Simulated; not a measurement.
Complexes with [SiH4] (SMILES), at minima found by a random search and relaxed with B3LYP-D3(BJ)/def2-TZVP or GFN2-xTB; rigid monomers, counterpoise for basis-set methods; #1 marks a second minimum.

Comparison levels: MP2/CBS(aug-cc-pV(D+d)Z, aug-cc-pV(T+d)Z) + ΔCCSD(T)/aug-cc-pV(D+d)Z for [SiH4] ··· C=C=C #1; MP2/CBS(aug-cc-pV(T+d)Z, aug-cc-pV(Q+d)Z) + ΔCCSD(T)/aug-cc-pV(D+d)Z for [SiH4] ··· C#C #1, [SiH4] ··· [C-]#[O+] #1; MP2/CBS(aug-cc-pV(T+d)Z, aug-cc-pV(Q+d)Z) + ΔCCSD(T)/aug-cc-pV(T+d)Z for Cl ··· [SiH4] #1; MP2/CBS(def2-TZVPPD, def2-QZVPPD) + ΔCCSD(T)/def2-SVPD for [SiH4] ··· CBr. Frozen inner cores. CBS: X⁻³ on the correlation energy.

Computed with the unnamed code.

Task: For which system is the interaction energy -1.23 kcal/mol at its comparison level?
(A) [SiH4] ··· CBr
(B) [SiH4] ··· [C-]#[O+] #1
(C) [SiH4] ··· C#C #1
(D) [SiH4] ··· C=C=C #1

Result: C, [SiH4] ··· C#C #1. The others have -0.55 ([SiH4] ··· [C-]#[O+] #1), -1.74 ([SiH4] ··· CBr), -1.78 ([SiH4] ··· C=C=C #1)
